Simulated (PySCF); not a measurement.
Gas-phase reaction: PbI4 + 3 Cl2 ⇌ PbCl2 + 4 ICl

Method: PySCF energies plus ideal-gas RRHO corrections (1 bar). † marks an energy on the PBE0/def2-TZVP geometry and frequencies. CCSD(T) freezes the core. All species are closed-shell singlets. B3LYP is the form with VWN-RPA correlation. I, Pb: scalar-relativistic def2 core potential, no spin-orbit coupling. CCSD(T) isn't extrapolated to the basis-set limit. The harmonic model lacks anharmonicity and excited electronic states, which grow with temperature; levels with a mode under 35 cm⁻¹ are left out. Soft modes under 120 cm⁻¹ make the harmonic entropy rough for PbI4, PbCl2.

ΔH° and ΔS° at 298 K: B3LYP/def2-TZVP† -141 kJ, 173 J/K; CCSD(T)/def2-SVP† -72 kJ, 173 J/K; HF/def2-TZVP† -147 kJ, 173 J/K; M06-2X/def2-TZVP† -108 kJ, 173 J/K; PBE/def2-TZVP† -110 kJ, 173 J/K.

**Question.** With the heat capacities included, give log10 K (1 bar) at 500, 800, 1000, 1800, 2000 K from B3LYP/def2-TZVP†, CCSD(T)/def2-SVP†, HF/def2-TZVP†, M06-2X/def2-TZVP†, PBE/def2-TZVP†.

**Answer.** 
| T (K) | B3LYP/def2-TZVP† | CCSD(T)/def2-SVP† | HF/def2-TZVP† | M06-2X/def2-TZVP† | PBE/def2-TZVP† |
|---|---|---|---|---|---|
| 500 | 23.7 | 16.5 | 24.3 | 20.2 | 20.5 |
| 800 | 18.0 | 13.5 | 18.4 | 15.9 | 16.0 |
| 1000 | 16.1 | 12.5 | 16.4 | 14.4 | 14.5 |
| 1800 | 12.5 | 10.6 | 12.7 | 11.6 | 11.7 |
| 2000 | 12.1 | 10.3 | 12.2 | 11.2 | 11.3 |
